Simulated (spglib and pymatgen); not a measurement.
Ca2AlP2O9 structure problem

Space group P2₁/m (No. 11); a = 7.6512 Å, b = 5.6706 Å, c = 8.3156 Å, α = γ = 90.00°, β = 113.03°

| atom | site | symmetry | x | y | z |
|---|---|---|---|---|---|
| Ca | 2e | m | 0.2052 | 0.2500 | 0.2470 |
| Ca | 2e | m | 0.8227 | 0.2500 | 0.4140 |
| Al | 2b | -1 | 0.5000 | 0.0000 | 0.0000 |
| P | 2e | m | 0.0772 | 0.2500 | 0.8161 |
| P | 2e | m | 0.4999 | 0.2500 | 0.6673 |
| O | 4f | 1 | 0.4465 | 0.5265 | 0.2084 |
| O | 2e | m | 0.2865 | 0.2500 | 0.5535 |
| O | 2e | m | 0.6196 | 0.2500 | 0.5584 |
| O | 4f | 1 | 0.0128 | 0.0294 | 0.6964 |
| O | 2e | m | 0.0051 | 0.7500 | 0.0436 |
| O | 2e | m | 0.3039 | 0.2500 | 0.9132 |
| O | 2e | m | 0.6502 | 0.2500 | 0.1081 |

Question: Which lines does a powder of this crystal give with Ag Kα radiation (λ = 0.560885 Å)?

Answer: Simulated powder pattern, Ag Kα, λ = 0.560885 Å (kinematic, ideal powder, no thermal factors, no anomalous dispersion; the 30 strongest lines at most, above 1 %, up to 2θ = 30°):

| 2θ (°) | d (Å) | I/Imax (%) | hkl |
|---|---|---|---|
| 9.14 | 3.521 | 14 | (200) |
| 9.26 | 3.474 | 23 | (111) |
| 10.17 | 3.165 | 100 | (-2 1 1) |
| 11.24 | 2.863 | 29 | (-2 1 2) |
| 11.35 | 2.835 | 42 | (020) |
| 11.46 | 2.808 | 14 | (201) |
| 11.62 | 2.770 | 29 | (-1 0 3) |
| 12.11 | 2.659 | 9.3 | (021) |
| 12.35 | 2.607 | 17 | (-1 2 1)+(-2 0 3) |
| 12.41 | 2.594 | 64 | (112) |
| 12.80 | 2.517 | 13 | (211) |
| 13.52 | 2.383 | 22 | (121) |
| 13.60 | 2.368 | 12 | (-2 1 3) |
| 14.59 | 2.208 | 25 | (220) |
| 15.03 | 2.145 | 9.2 | (103) |
| 15.72 | 2.051 | 11 | (-2 0 4) |
| 16.27 | 1.982 | 33 | (-1 2 3) |
| 17.74 | 1.819 | 20 | (-4 0 3) |
| 18.01 | 1.792 | 9.7 | (-3 1 4) |
| 19.06 | 1.694 | 8.5 | (-2 3 1) |
| 19.37 | 1.667 | 9.9 | (-1 2 4) |
| 19.55 | 1.652 | 25 | (321) |
| 20.37 | 1.586 | 23 | (132)+(024) |
| 20.99 | 1.540 | 15 | (-3 1 5) |
| 21.96 | 1.472 | 14 | (322)+(330) |
| 22.40 | 1.444 | 9.0 | (-5 1 1) |
| 22.82 | 1.418 | 21 | (040) |
| 22.85 | 1.416 | 15 | (-1 2 5) |
| 26.55 | 1.221 | 8.5 | (-3 3 5) |
| 26.78 | 1.211 | 11 | (-6 1 4)+(413) |

The structure is the DFT-relaxed one (GGA, GGA+U or r2SCAN) of Materials Project entry mp-1193850. By spglib and pymatgen, symprec 0.01 Å.
